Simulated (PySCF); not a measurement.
Gas-phase reaction: 2 SiH2F + 2 SiF4 + F2 ⇌ 4 SiHF3

Computed with PySCF (xtb for GFN2) and rigid-rotor harmonic-oscillator thermochemistry at 1 bar. † marks an energy on the PBE0/def2-TZVP geometry and frequencies; other levels use their own. MP2 and CCSD(T) freeze the core. 6-31G* has spherical d functions here. Open shells (unrestricted): SiH2F (multiplicity 2); the rest are closed-shell singlets. GFN2 has no spin-polarisation term. B3LYP is the form with VWN-RPA correlation. SiH2F: computed as isolated molecules; such fragments, hydroxides, amides, oligomers or adducts are transient or little studied in the gas. MP2 isn't extrapolated to the basis-set limit. CCSD(T) isn't extrapolated to the basis-set limit.

```
level              ΔH°(298 K), kJ
-----------------  --------------
B3LYP/6-31G*                  ___
BLYP/def2-TZVP†               ___
CCSD(T)/def2-SVP†           -1141
GFN2-xTB                    -1154
HF/6-31G*                     ___
HF/def2-TZVP†               -1182
MP2/def2-TZVPP†               ___
PBE/def2-SVP                -1092
PBE0/def2-SVP†              -1127
PBE0/def2-TZVP              -1163
```

Some entries are withheld; supply them.


- B3LYP/6-31G*, ΔH°(298 K), kJ: -1144
- BLYP/def2-TZVP†, ΔH°(298 K), kJ: -1130
- HF/6-31G*, ΔH°(298 K), kJ: -1166
- MP2/def2-TZVPP†, ΔH°(298 K), kJ: -1243
